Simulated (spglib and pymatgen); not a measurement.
Space group R-3m, hexagonal axes (No. 166); a = 2.7953 Å, b = 2.7953 Å, c = 14.2395 Å, α = 90.00°, β = 90.00°, γ = 120.00°

```csv
atom,site,symmetry,x,y,z
Ag,3a,-3m,0.0000,0.0000,0.0000
Pt,3b,-3m,0.0000,0.0000,0.5000
```

Q: What layers does a cut along (012) meet, and what is the surface unit cell?

A: Surface mesh 2.795 Å × 5.013 Å, angle 90.0°, area 14.01 Å². The stacking repeats (up to a lateral shift) every 2.292 Å. Layers (atoms within 0.1 Å grouped), per mesh:

| layer | height (Å) | atoms | gap to next (Å) |
|---|---|---|---|
| 1 | 0.00 | Pt Ag | 2.29 |

Coordinates from mp-1229015 of the Materials Project (computed, not measured). Analysis: spglib and pymatgen, 0.01 Å.
